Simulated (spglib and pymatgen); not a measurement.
## NaPrS2 in R-3m

Space group R-3m, hexagonal axes (No. 166); a = b = 4.1560 Å, c = 19.9792 Å, α = β = 90.00°, γ = 120.00°

```tsv
atom	site	symmetry	x	y	z
Na	3a	-3m	0.0000	0.0000	0.0000
Pr	3b	-3m	0.0000	0.0000	0.5000
S	6c	3m	0.0000	0.0000	0.2455
```

The cell is strained by -3 % along [100]; perpendicular directions and fractional coordinates are kept.

Problem. Which space group has the crystal after this change?

Solution. Monoclinic, point group 2/m (order 4, from 12), Pearson symbol mS8. (No energy is implied.) Sites in one of the equivalent settings:

Space group C2/m (No. 12); a = 7.198 Å, b = 4.031 Å, c = 7.079 Å, α = γ = 90.00°, β = 109.81°

```tsv
atom	site	symmetry	x	y	z
Na	2a	2/m	0.0000	0.0000	0.0000
Pr	2d	2/m	0.0000	0.5000	0.5000
S	4i	m	0.2455	0.0000	0.7364
```

Coordinates from mp-1220912 of the Materials Project (computed, not measured). By spglib and pymatgen, symprec 0.01 Å.
